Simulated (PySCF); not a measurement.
Gas-phase reaction: 2 HCHO (formaldehyde) + 4 CO → C₃H₄ (allene) + 3 CO₂

Computed with PySCF and rigid-rotor harmonic-oscillator thermochemistry at 1 bar. 'Table' is the NASA 1993 thermochemical table (part measured, part estimated). † marks an energy on the PBE0/def2-TZVP geometry and frequencies; other levels use their own. 6-31G* has spherical d functions here. All species are closed-shell singlets. B3LYP is the form with VWN-RPA correlation. The harmonic model lacks anharmonicity and excited electronic states, which grow with temperature; levels with a mode under 35 cm⁻¹ are left out.

| level | ΔH°(298 K), kJ | minus table | ΔG°(1400 K), kJ |
|---|---|---|---|
| table | -330.3 | - | 141.7 |
| B3LYP/6-31G* | -400.5 | -70.2 | 72.3 |
| PBE0/def2-QZVP† | -460.0 | -129.7 | 14.8 |
| r2SCAN/def2-TZVP† | -486.7 | -156.4 | -11.9 |
| ωB97M-V/def2-TZVP† | -333.0 | -2.7 | 141.7 |
| ωB97X-V/def2-TZVP† | -361.5 | -31.2 | 113.3 |
